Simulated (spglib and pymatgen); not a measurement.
Simulated powder pattern, Co Kα, λ = 1.79026 Å (kinematic, ideal powder, no thermal factors, no anomalous dispersion; the 14 strongest lines at most, above 1 %, up to 2θ = 90°):

| 2θ (°) | I/Imax (%) |
|---|---|
| 24.55 | 26 |
| 30.21 | 91 |
| 32.79 | 24 |
| 33.32 | 24 |
| 34.19 | 37 |
| 34.36 | 98 |
| 35.27 | 100 |
| 35.78 | 81 |
| 42.91 | 42 |
| 43.73 | 25 |
| 49.70 | 23 |
| 50.32 | 32 |
| 57.06 | 25 |
| 62.74 | 39 |

**Question.** To which candidate does the pattern belong?
(A) Ba2SiO4, Pnma (No. 62), a = 7.5594 Å, b = 5.8278 Å, c = 10.2839 Å, α = β = γ = 90.00°
(B) BaTiO3, C222₁ (No. 20), a = 5.7768 Å, b = 9.9505 Å, c = 14.0190 Å, α = β = γ = 90.00°
(C) BaCeO3, Pnma (No. 62), a = 6.2476 Å, b = 8.8126 Å, c = 6.2597 Å, α = β = γ = 90.00°
(D) Ca3SiO5, R3m, hexagonal axes (No. 160), a = b = 7.0898 Å, c = 25.8095 Å, α = β = 90.00°, γ = 120.00°

**Answer.** A, Ba2SiO4, Pnma (No. 62), a = 7.5594 Å, b = 5.8278 Å, c = 10.2839 Å, α = β = γ = 90.00°

Other candidates: BaTiO3, DFT-relaxed, Materials Project mp-558125; Ca3SiO5, DFT-relaxed, Materials Project mp-27917; BaCeO3, DFT-relaxed, Materials Project mp-3187.

Structure: Materials Project mp-17612, relaxed with DFT. By spglib and pymatgen, symprec 0.01 Å.
